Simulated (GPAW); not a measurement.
GPAW 25.7.0, DFT, PBE, plane waves, PAW datasets of gpaw-data 1.0.1: Y2CdSe4 (from the phase in space group 227, mp-1104125) (Se8Y4Cd2), 14 atoms. Basis and mesh were picked for this test and aren't claimed converged.

```yaml
cell: 8.30, 8.30, 8.30 Å; 60, 60, 60°
task: scf
mode.name: pw
mode.ecut: 350 eV
xc: PBE
k mesh: 2×2×2
kpts.gamma: true
occupations.name: fermi-dirac
occupations.width: 0.02 eV
convergence.density (electrons an electron): 1e-05
maxiter: 150
parallel.kpt: 1
parallel.band: 2
parallel.domain: 1
parallel.sl_auto: false
parallel.augment_grids: true
eigensolver.name: dav (default)
eigensolver.niter: 2 (default)
mixer.method: separate (default)
convergence.eigenstates (eV² an electron): 4e-08 (default)
convergence.energy (eV an electron): 0.0005 (default)
k-points after symmetry: 3
bands: 74
electrons: 116
plane_waves: 5996
coarse_grid: 36*36*36
symmetry_operations: 24
```

Settings of this run: mixer.beta = 0.1, mixer.nmaxold = 1, mixer.weight = 50, mixer.backend = pulay; 2 ranks.

```
iteration  energy (eV)  log10 change of eigenstates  log10 change of density
---------  -----------  ---------------------------  -----------------------
2           -70.901669                        -1.80                    -1.10
3           -70.112131                        -2.03                    -1.17
4           -69.683671                        -2.26                    -1.25
5           -69.450084                        -2.47                    -1.32
6           -69.323007                        -2.66                    -1.38
7           -69.254732                        -2.85                    -1.44
8           -69.219034                        -3.06                    -1.49
9           -69.201355                        -3.30                    -1.54
10          -69.193570                        -3.54                    -1.59
11          -69.191125                        -3.78                    -1.64
12          -69.191474                        -4.00                    -1.69
13          -69.193197                        -4.21                    -1.73
14          -69.195506                        -4.42                    -1.78
15          -69.197973                        -4.62                    -1.83
…                    …                            …                        …
45          -69.216343                        -8.06                    -3.16
46          -69.216359                        -8.15                    -3.20
47          -69.216372                        -8.24                    -3.25
48          -69.216383                        -8.33                    -3.29
49          -69.216392                        -8.42                    -3.34
50          -69.216399                        -8.50                    -3.38
51          -69.216406                        -8.59                    -3.42
52          -69.216411                        -8.68                    -3.47
…                    …                            …                        …
81          -69.216436                       -11.18                    -4.72
82          -69.216436                       -11.27                    -4.76
83          -69.216436                       -11.35                    -4.80
84          -69.216436                       -11.44                    -4.84
85          -69.216436                       -11.52                    -4.89
86          -69.216436                       -11.61                    -4.93
87          -69.216436                       -11.69                    -4.97
88          -69.216436                       -11.78                    -5.01
```

It converged after 88 SCF iterations.

**Question.** The cycle is slow. Which setting should be changed?

**Answer.** One answer among several that fit: mixer.nmaxold = 10 (17 SCF iterations), all else kept. With more settings changed, the fewest of all runs of this system: mixer.beta = 0.4, mixer.nmaxold = 8, mixer.backend = broyden (12). The first change moves the result by: energy under 0.001 meV/atom, forces (largest component) 0.41 meV/Å. Counts are of single runs.
